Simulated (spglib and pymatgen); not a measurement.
# Sr2Bi structure problem

```
CELL_PARAMETERS angstrom
     -2.56080     2.56080     9.07714
      2.56080    -2.56080     9.07714
      2.56080     2.56080    -9.07714
ATOMIC_POSITIONS crystal
  Sr 0.00000 0.50000 0.50000
  Sr 0.50000 0.00000 0.50000
  Sr 0.32226 0.32226 0.00000
  Sr 0.67774 0.67774 0.00000
  Bi 0.13488 0.13488 0.00000
  Bi 0.86512 0.86512 0.00000
```

Compute the reciprocal basis b1, b2, b3 (a_i·b_j = 2π δ_ij).

rows in 1/Å:
```
0.0000  1.2268  0.3461
1.2268  0.0000  0.3461
1.2268  1.2268  0.0000
```

Zone volume 1.042 Å⁻³.

Reduce the Γ-centred 12×12×12 Monkhorst–Pack mesh by symmetry and time reversal: how many points are left?

163 of 1728.

Structure: Materials Project mp-29619, relaxed with DFT. (spglib and pymatgen; tolerance 0.01 Å.)
